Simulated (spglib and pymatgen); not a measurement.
Space group Pnma (No. 62); a = 7.167 Å, b = 14.124 Å, c = 7.481 Å, α = 90.00°, β = 90.00°, γ = 90.00°

```json
[
 {"atom": "Sm", "site": "8d", "symmetry": "1", "x": "0.0119", "y": "0.5978", "z": "0.1742"},
 {"atom": "Sc", "site": "4c", "symmetry": ".m.", "x": "0.1621", "y": "0.2500", "z": "0.5016"},
 {"atom": "Sc", "site": "8d", "symmetry": "1", "x": "0.3294", "y": "0.1254", "z": "0.1764"},
 {"atom": "Si", "site": "4c", "symmetry": ".m.", "x": "0.0340", "y": "0.2500", "z": "0.1208"},
 {"atom": "Si", "site": "4c", "symmetry": ".m.", "x": "0.2135", "y": "0.7500", "z": "0.3778"},
 {"atom": "Si", "site": "8d", "symmetry": "1", "x": "0.1543", "y": "0.0391", "z": "0.4642"}
]
```

Problem. Expand the sites to the full conventional cell.

Solution. 36 atoms, in fractional coordinates:

```csv
atom,x,y,z
Sm,0.0119,0.5978,0.1742
Sm,0.0119,0.9022,0.1742
Sm,0.4881,0.0978,0.6742
Sm,0.4881,0.4022,0.6742
Sm,0.5119,0.5978,0.3258
Sm,0.5119,0.9022,0.3258
Sm,0.9881,0.0978,0.8258
Sm,0.9881,0.4022,0.8258
Sc,0.1621,0.2500,0.5016
Sc,0.3379,0.7500,0.0016
Sc,0.6621,0.2500,0.9984
Sc,0.8379,0.7500,0.4984
Sc,0.1706,0.6254,0.6764
Sc,0.1706,0.8746,0.6764
Sc,0.3294,0.1254,0.1764
Sc,0.3294,0.3746,0.1764
Sc,0.6706,0.6254,0.8236
Sc,0.6706,0.8746,0.8236
Sc,0.8294,0.1254,0.3236
Sc,0.8294,0.3746,0.3236
Si,0.0340,0.2500,0.1208
Si,0.4660,0.7500,0.6208
Si,0.5340,0.2500,0.3792
Si,0.9660,0.7500,0.8792
Si,0.2135,0.7500,0.3778
Si,0.2865,0.2500,0.8778
Si,0.7135,0.7500,0.1222
Si,0.7865,0.2500,0.6222
Si,0.1543,0.0391,0.4642
Si,0.1543,0.4609,0.4642
Si,0.3457,0.5391,0.9642
Si,0.3457,0.9609,0.9642
Si,0.6543,0.0391,0.0358
Si,0.6543,0.4609,0.0358
Si,0.8457,0.5391,0.5358
Si,0.8457,0.9609,0.5358
```

Coordinates from mp-1208915 of the Materials Project (computed, not measured). By spglib and pymatgen, symprec 0.01 Å.
